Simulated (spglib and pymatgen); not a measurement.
Simulated powder pattern, Fe Kα, λ = 1.93735 Å (kinematic, ideal powder, no thermal factors, no anomalous dispersion; the 14 strongest lines at most, above 1 %, up to 2θ = 90°):

```csv
2θ (°),I/Imax (%)
23.25,18
25.72,60
27.48,100
37.99,29
39.26,13
52.87,15
56.73,25
60.61,19
63.29,19
64.17,17
70.33,10
81.24,16
84.42,7.5
87.74,14
```

Task: Pick the candidate that matches the pattern.
A. NbVCr, Imma (No. 74), a = 4.9248 Å, b = 5.0405 Å, c = 7.0148 Å, α = β = γ = 90.00°
B. NbVF6, R-3, hexagonal axes (No. 148), a = b = 5.2272 Å, c = 14.3607 Å, α = β = 90.00°, γ = 120.00°
C. NbCrP, Pnma (No. 62), a = 6.2885 Å, b = 3.5361 Å, c = 7.4214 Å, α = β = γ = 90.00°
D. NbCrF6, I4/mmm (No. 139), a = b = 5.7671 Å, c = 8.7042 Å, α = β = γ = 90.00°

Result: D, NbCrF6, I4/mmm (No. 139), a = b = 5.7671 Å, c = 8.7042 Å, α = β = γ = 90.00°

Other candidates: NbVCr, DFT-relaxed, Materials Project mp-1220374; NbVF6, DFT-relaxed, Materials Project mp-557023; NbCrP, DFT-relaxed, Materials Project mp-20144.

The structure is the DFT-relaxed one (GGA, GGA+U or r2SCAN) of Materials Project entry mp-28907. Analysis: spglib and pymatgen, 0.01 Å.
